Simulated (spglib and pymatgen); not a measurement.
Film: Ni(TePd)2, Ibam (No. 72), a = 6.3665 Å, b = 11.4497 Å, c = 5.1230 Å, α = β = γ = 90.00°.

Substrate: GaAs, F-43m (No. 216), a = b = c = 5.7502 Å, α = β = γ = 90.00°; face (110).

Task: How well do low-index faces of Ni(TePd)2 match GaAs (110)? Give a small common cell within about 3 % in length and 1 % in angle.

Result: This is not unique; one that fits is lattice matching after Zur and McGill, cells up to 250 Å², about 3 % in length and 1 % in angle, strain as put on the film; geometry alone, chemistry at the interface ignored.

```csv
film face,film meshes,substrate meshes,area (Å²),side 1 (Å),side 2 (Å),angle (°),strain 1 (%),strain 2 (%)
(100),4,10,233.8,11.50,20.33,90.0,+0.4,-0.8
(010),none,–,–,–,–,–,–,–
(001),none,–,–,–,–,–,–,–
(110),5,7,163.7,7.04,23.36,84.2,+0.1,-2.5
```

GaAs: Coordinates from mp-2534 of the Materials Project (computed, not measured).

The structure is the DFT-relaxed one (GGA, GGA+U or r2SCAN) of Materials Project entry mp-12463. Worked out with spglib and pymatgen to 0.01 Å.
